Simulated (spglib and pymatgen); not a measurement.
```cif
data_Ag8S4
_chemical_formula_sum 'Ag8 S4'
_space_group_name_H-M_alt 'P21/c'
_space_group_IT_number 14
_space_group_name_Hall '-P 2ybc'
_cell_length_a 4.55435
_cell_length_b 7.02112
_cell_length_c 9.34360
_cell_angle_alpha 90.000
_cell_angle_beta 117.388
_cell_angle_gamma 90.000
loop_
_space_group_symop_operation_xyz
  'x, y, z'
  '-x, -y, -z'
  '-x, y+1/2, -z+1/2'
  'x, -y+1/2, z+1/2'
loop_
_atom_site_label
_atom_site_type_symbol
_atom_site_symmetry_multiplicity
_atom_site_Wyckoff_symbol
_atom_site_fract_x
_atom_site_fract_y
_atom_site_fract_z
_atom_site_occupancy
Ag1 Ag 4 e 0.02453 0.96027 0.26879 1
Ag2 Ag 4 e 0.30292 0.17627 0.07126 1
S1 S 4 e 0.23137 0.71592 0.15493 1
```

Task: Decompose the zone-centre vibrations into irreducible representations and say which are IR or Raman active.

Result: Point group 2/m, 12 atoms in the primitive cell, 36 modes. Γ = 9Ag + 9Bg + 9Au + 9Bu. Acoustic: Au + 2Bu. IR active: 8Au + 7Bu. Raman active: 9Ag + 9Bg. Silent: none. (Labels as in phonopy's character tables, standard setting.)

Coordinates from mp-1102900 of the Materials Project (computed, not measured). Analysis: spglib and pymatgen, 0.01 Å.
